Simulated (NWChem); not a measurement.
System meant: C₃H₄N₂; SMILES C1=NCN=C1

NWChem input:

```
start job
memory heap 200 mb stack 900 mb global 1100 mb
geometry units angstroms noautoz
  C      0.737228     0.000000     0.903094
  N      1.181671     0.000000    -0.299399
  C      0.000000     0.000000    -1.120230
  N     -1.181671     0.000000    -0.299399
  C     -0.737228     0.000000     0.903094
  H      1.393940     0.000000     1.779623
  H      0.000000    -0.881374    -1.787682
  H      0.000000     0.881374    -1.787682
  H     -1.393940     0.000000     1.779623
end
basis spherical
  * library def2-svp
end
dft
  xc b3lyp
  iterations 4
  mulliken
end
task dft energy
```

End of the output:

```
    Atom       Charge   Shell Charges
 -----------   ------   -------------------------------------------------------
    1 C    6     6.01   1.97  0.62  0.31  1.88  1.10  0.13
    2 N    7     7.09   1.97  0.82  0.49  2.20  1.56  0.06
    3 C    6     5.96   1.96  0.60  0.28  1.89  1.08  0.15
    4 N    7     7.09   1.97  0.82  0.49  2.20  1.56  0.06
    5 C    6     6.01   1.97  0.62  0.31  1.88  1.10  0.13
    6 H    1     0.98   0.64  0.27  0.07
    7 H    1     0.95   0.63  0.25  0.06
    8 H    1     0.95   0.63  0.25  0.06
    9 H    1     0.98   0.64  0.27  0.07

 center of mass
 --------------
 x =   0.00000000 y =   0.00000000 z =   0.00011198

 moments of inertia (a.u.)
 ------------------
         184.031299538001           0.000000000000           0.000000000000
           0.000000000000         378.658387645639           0.000000000000
           0.000000000000           0.000000000000         205.810215185467

     Multipole analysis of the density
     ---------------------------------

     L   x y z        total         alpha         beta         nuclear
     -   - - -        -----         -----         ----         -------
     0   0 0 0     -0.000000    -18.000000    -18.000000     36.000000

     1   1 0 0      0.000000      0.000000      0.000000      0.000000
     1   0 1 0      0.000000      0.000000      0.000000      0.000000
     1   0 0 1      0.406765      0.203383      0.203383      0.000000

     2   2 0 0    -26.354963    -66.666754    -66.666754    106.978545
     2   1 1 0     -0.000000     -0.000000     -0.000000      0.000000
     2   1 0 1     -0.000000     -0.000000     -0.000000      0.000000
     2   0 2 0    -21.273809    -13.410979    -13.410979      5.548149
     2   0 1 1      0.000000      0.000000      0.000000      0.000000
     2   0 0 2    -17.552037    -64.657619    -64.657619    111.763201

 ------------------------------------------------------------------------
 dft energy failed                                                                                  0
 ------------------------------------------------------------------------
 ------------------------------------------------------------------------
  current input line :
    22: task dft energy
 ------------------------------------------------------------------------
 ------------------------------------------------------------------------
 This type of error is most commonly associated with calculations not reaching convergence criteria
 ------------------------------------------------------------------------
 For more information see the NWChem manual at https://nwchemgit.github.io

0:dft energy failed:Received an Error in Communication
```

Q: Find the fault in this run and fix the input.

A: The run did not converge; its last values are not results. Cause: the SCF was allowed too few iterations. This input runs:
```
start job
memory heap 200 mb stack 900 mb global 1100 mb
geometry units angstroms noautoz
  C      0.737228     0.000000     0.903094
  N      1.181671     0.000000    -0.299399
  C      0.000000     0.000000    -1.120230
  N     -1.181671     0.000000    -0.299399
  C     -0.737228     0.000000     0.903094
  H      1.393940     0.000000     1.779623
  H      0.000000    -0.881374    -1.787682
  H      0.000000     0.881374    -1.787682
  H     -1.393940     0.000000     1.779623
end
basis spherical
  C library def2-svp
  N library def2-svp
  H library def2-svp
end
dft
  xc b3lyp
  iterations 150
  mulliken
end
task dft energy
```
It converges to -226.02229 Ha (B3LYP/def2-SVP).
